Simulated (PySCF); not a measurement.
Gas-phase reaction: 2 (CH₃)₂Si + SiHF → 3 SiH₄ + CHF + 3 C

Computed with PySCF and rigid-rotor harmonic-oscillator thermochemistry at 1 bar. † marks an energy on the PBE0/def2-TZVP geometry and frequencies; other levels use their own. MP2 freezes the core. Open shells (unrestricted): C (multiplicity 3, electronic degeneracy 9); the rest are closed-shell singlets. Spin-orbit splitting is ignored; it lowers the true energy and changes the entropy of C. No R ln 2 is added for the mirror-image form of (CH₃)₂Si. (CH₃)₂Si, SiHF, CHF: computed as isolated molecules; such fragments, hydroxides, amides, oligomers or adducts are transient or little studied in the gas. MP2 isn't extrapolated to the basis-set limit; its ΔH°(298 K) is 2210.7 kJ in def2-SVP and 2279.3 kJ in def2-TZVPP. The harmonic model lacks anharmonicity and excited electronic states, which grow with temperature; levels with a mode under 35 cm⁻¹ are left out. Internal rotation in (CH₃)₂Si is treated as a harmonic vibration of one conformer, which makes the entropy rough.

| level | ΔE electronic, kJ | ΔH°(298 K), kJ | ΔS°(298 K), J/K | ΔG°(600 K), kJ |
|---|---|---|---|---|
| HF/def2-TZVP† | 1675 | 1574 | 479 | 1285 |
| MP2/def2-SVP† | 2312 | 2211 | 479 | 1922 |
| MP2/def2-TZVPP† | 2381 | 2279 | 479 | 1990 |
| PBE/def2-SVP | 2473 | 2375 | 477 | 2087 |
| PBE0/def2-QZVP† | 2416 | 2315 | 479 | 2025 |
| PBE0/def2-SVP† | 2418 | 2317 | 479 | 2027 |
| ωB97M-V/def2-TZVP† | 2367 | 2266 | 479 | 1977 |
ΔH° is lowest at HF/def2-TZVP† and highest at PBE/def2-SVP. No reference value is set beside these.
